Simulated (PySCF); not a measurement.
PySCF input for disilene cation (H4Si2), SMILES [SiH2]=[SiH2] (connectivity only; charge and spin as stated), charge +1, multiplicity 2, C-PCM-ωB97X/def2-SVP. The structure is a stationary point at PBE0-D3(BJ)/def2-TZVP. The spin state was assumed, not searched.

```python
import numpy as np
from pyscf import gto, scf, dft
from pyscf.solvent import pcm

mol = gto.M(
    atom='''
    Si    0.00000000    0.00000000   -1.11736605
    Si    0.00000000   -0.00000000    1.11736605
    H     0.00000000   -1.27664535   -1.85344254
    H     0.00000000    1.27664534   -1.85344255
    H     0.00000000    1.27664535    1.85344254
    H     0.00000000   -1.27664534    1.85344255
    ''',
    basis='def2-SVP',
    charge=1,
    spin=1,
    max_memory=1600,
    verbose=3,
)
mf = dft.UKS(mol, xc='wb97x').density_fit(auxbasis='def2-universal-jkfit')
mf.grids.level = 3
mf.conv_tol = 1e-9
mf.max_cycle = 100
mf.kernel()
fine, coarse = mf.grids, dft.Grids(mol).set(level=1).build(with_non0tab=True)
for _ in range(3):  # follow internal instabilities
    mf.grids = coarse
    mo, _, stable, _ = mf.stability(return_status=True, nroots=4)
    mf.grids = fine
    if stable:
        break
    mf.kernel(mf.make_rdm1(mo, mf.mo_occ))
res = {}
for name, eps in {'water': 78.355, 'dimethylsulfoxide': 46.826, 'acetonitrile': 35.688}.items():
    s = mf.PCM()
    s.with_solvent.method, s.with_solvent.eps, s.with_solvent.lebedev_order = 'C-PCM', eps, 29
    s.kernel(mf.make_rdm1())
    res[name] = (s.e_tot, eps, s.dip_moment(), s.mo_energy, s.converged)
    print(f'{name}: electrostatic solvation free energy {(s.e_tot - mf.e_tot) * 627.509474:.3f} kcal/mol')
```

Log of the run:

```

WARN: HOMO -0.193050118722902 >= LUMO -0.193050118722903

converged SCF energy = -580.823860019187  <S^2> = 0.75229494  2S+1 = 2.0022936
<class 'pyscf.df.df_jk.DFUKS'> wavefunction is stable in the internal stability analysis

WARN: PCM is an experimental feature. It is still in testing.
Features and APIs may be changed in the future.

converged SCF energy = -580.913284087973  <S^2> = 0.75228087  2S+1 = 2.0022796

WARN: System has nonzero charge 1; the dipole moment is origin-dependent.
Location of origin: [0. 0. 0.]

Dipole moment(X, Y, Z, Debye): -0.00000,  0.00000, -0.00000
water: electrostatic solvation free energy -56.114 kcal/mol

WARN: PCM is an experimental feature. It is still in testing.
Features and APIs may be changed in the future.

converged SCF energy = -580.912504565107  <S^2> = 0.752281  2S+1 = 2.0022797

WARN: System has nonzero charge 1; the dipole moment is origin-dependent.
Location of origin: [0. 0. 0.]

Dipole moment(X, Y, Z, Debye): -0.00000,  0.00000, -0.00000
dimethylsulfoxide: electrostatic solvation free energy -55.625 kcal/mol

WARN: PCM is an experimental feature. It is still in testing.
Features and APIs may be changed in the future.

converged SCF energy = -580.91189997748  <S^2> = 0.7522811  2S+1 = 2.0022798

WARN: System has nonzero charge 1; the dipole moment is origin-dependent.
Location of origin: [0. 0. 0.]

Dipole moment(X, Y, Z, Debye): -0.00000,  0.00000, -0.00000
acetonitrile: electrostatic solvation free energy -55.246 kcal/mol
```

The calculation finished and met its thresholds.
